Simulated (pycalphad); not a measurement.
**Effect of Zn content in Cu-Zn**

Computed with pycalphad from the COST 507 light-alloy database (1999), at 1 atm. No gas phase is included, though pure Zn would boil below 1352 K. The data set is of 1999 and partly superseded. Phase fractions are per mole of atoms. Diffusion is slow at the low end, where real alloys seldom reach equilibrium.

Q: One of these alloys has its liquidus at 1352 K, its solidus at 1349 K, and holds fcc 1.00 at 510 K. Which?
(A) Cu-6.88Zn (at.%)
(B) Cu-3.44Zn (at.%)
(C) Cu-20.64Zn (at.%)
(D) Cu-13.76Zn (at.%)
(E) Cu-10.32Zn (at.%)
(F) Cu-1.72Zn (at.%)

A: F, Cu-1.72Zn (at.%). The others: Cu-3.44Zn (at.%), liquidus 1346, solidus 1341; Cu-6.88Zn (at.%), liquidus 1332, solidus 1323; Cu-10.32Zn (at.%), liquidus 1318, solidus 1305; Cu-13.76Zn (at.%), liquidus 1303, solidus 1286; Cu-20.64Zn (at.%), liquidus 1269, solidus 1246
